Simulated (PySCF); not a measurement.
Gas-phase reaction: HSiNH2 + NH → N2 + SiH4

Computed with PySCF and rigid-rotor harmonic-oscillator thermochemistry at 1 bar. † marks an energy on the PBE0/def2-TZVP geometry and frequencies; other levels use their own. MP2 and CCSD(T) freeze the core. 6-31G* has spherical d functions here. Open shells (unrestricted): NH (multiplicity 3); the rest are closed-shell singlets. B3LYP is the form with VWN-RPA correlation. HSiNH2: computed as isolated molecules; such fragments, hydroxides, amides, oligomers or adducts are transient or little studied in the gas. MP2 isn't extrapolated to the basis-set limit; its ΔH°(298 K) is -481.6 kJ in def2-SVP and -464.6 kJ in def2-TZVPP. CCSD(T) isn't extrapolated to the basis-set limit; its ΔH°(298 K) is -452.6 kJ in def2-SVP and -434.2 kJ in def2-TZVPP. The harmonic model lacks anharmonicity and excited electronic states, which grow with temperature; levels with a mode under 35 cm⁻¹ are left out. Internal rotation in HSiNH2 is treated as a harmonic vibration of one conformer, which makes the entropy rough.

| level | ΔE electronic, kJ | ΔH°(298 K), kJ | ΔS°(298 K), J/K | ΔG°(1800 K), kJ |
|---|---|---|---|---|
| B3LYP/6-31G* | -420 | -431 | -30 | -372 |
| BLYP/def2-TZVP† | -424 | -437 | -30 | -378 |
| CCSD(T)/def2-TZVPP† | -422 | -434 | -30 | -375 |
| M06-2X/def2-TZVP† | -413 | -425 | -30 | -367 |
| MP2/def2-SVP† | -470 | -482 | -30 | -423 |
| MP2/def2-TZVPP† | -453 | -465 | -30 | -406 |
| PBE/def2-SVP | -429 | -440 | -30 | -381 |
| PBE0/def2-SVP† | -404 | -416 | -30 | -358 |
| PBE0/def2-TZVP | -399 | -411 | -30 | -352 |
| LDA/def2-TZVP† | -430 | -442 | -30 | -384 |
ΔH° is lowest at MP2/def2-SVP† and highest at PBE0/def2-TZVP. No reference value is set beside these.
